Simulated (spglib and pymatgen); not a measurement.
# K₃Na₂InO₄ in P2₁/c

Space group P2₁/c (No. 14); a = 7.3521 Å, b = 9.8156 Å, c = 12.5497 Å, α = γ = 90.00°, β = 125.01°

```csv
atom,site,symmetry,x,y,z
K,4e,1,0.2183,0.0070,0.4820
K,4e,1,0.0709,0.6622,0.3977
K,4e,1,0.4412,0.2547,0.3376
Na,4e,1,0.2517,0.1653,0.0075
Na,4e,1,0.6848,0.0676,0.2252
In,4e,1,0.2053,0.8665,0.2291
O,4e,1,0.3398,0.0243,0.1824
O,4e,1,0.0915,0.4182,0.2901
O,4e,1,0.1047,0.7055,0.0918
O,4e,1,0.5697,0.2874,0.0828
```

**Question.** Generate every atomic position in the conventional cell.

**Answer.** 40 atoms, in fractional coordinates:

| atom | x | y | z |
|---|---|---|---|
| K | 0.2183 | 0.0070 | 0.4820 |
| K | 0.2183 | 0.4930 | 0.9820 |
| K | 0.7817 | 0.5070 | 0.0180 |
| K | 0.7817 | 0.9930 | 0.5180 |
| K | 0.0709 | 0.6622 | 0.3977 |
| K | 0.0709 | 0.8378 | 0.8977 |
| K | 0.9291 | 0.1622 | 0.1023 |
| K | 0.9291 | 0.3378 | 0.6023 |
| K | 0.4412 | 0.2453 | 0.8376 |
| K | 0.4412 | 0.2547 | 0.3376 |
| K | 0.5588 | 0.7453 | 0.6624 |
| K | 0.5588 | 0.7547 | 0.1624 |
| Na | 0.2517 | 0.1653 | 0.0075 |
| Na | 0.2517 | 0.3347 | 0.5075 |
| Na | 0.7483 | 0.6653 | 0.4925 |
| Na | 0.7483 | 0.8347 | 0.9925 |
| Na | 0.3152 | 0.5676 | 0.2748 |
| Na | 0.3152 | 0.9324 | 0.7748 |
| Na | 0.6848 | 0.0676 | 0.2252 |
| Na | 0.6848 | 0.4324 | 0.7252 |
| In | 0.2053 | 0.6335 | 0.7291 |
| In | 0.2053 | 0.8665 | 0.2291 |
| In | 0.7947 | 0.1335 | 0.7709 |
| In | 0.7947 | 0.3665 | 0.2709 |
| O | 0.3398 | 0.0243 | 0.1824 |
| O | 0.3398 | 0.4757 | 0.6824 |
| O | 0.6602 | 0.5243 | 0.3176 |
| O | 0.6602 | 0.9757 | 0.8176 |
| O | 0.0915 | 0.0818 | 0.7901 |
| O | 0.0915 | 0.4182 | 0.2901 |
| O | 0.9085 | 0.5818 | 0.7099 |
| O | 0.9085 | 0.9182 | 0.2099 |
| O | 0.1047 | 0.7055 | 0.0918 |
| O | 0.1047 | 0.7945 | 0.5918 |
| O | 0.8953 | 0.2055 | 0.4082 |
| O | 0.8953 | 0.2945 | 0.9082 |
| O | 0.4303 | 0.7126 | 0.9172 |
| O | 0.4303 | 0.7874 | 0.4172 |
| O | 0.5697 | 0.2126 | 0.5828 |
| O | 0.5697 | 0.2874 | 0.0828 |

The structure is the DFT-relaxed one (GGA, GGA+U or r2SCAN) of Materials Project entry mp-553975. (spglib and pymatgen; tolerance 0.01 Å.)
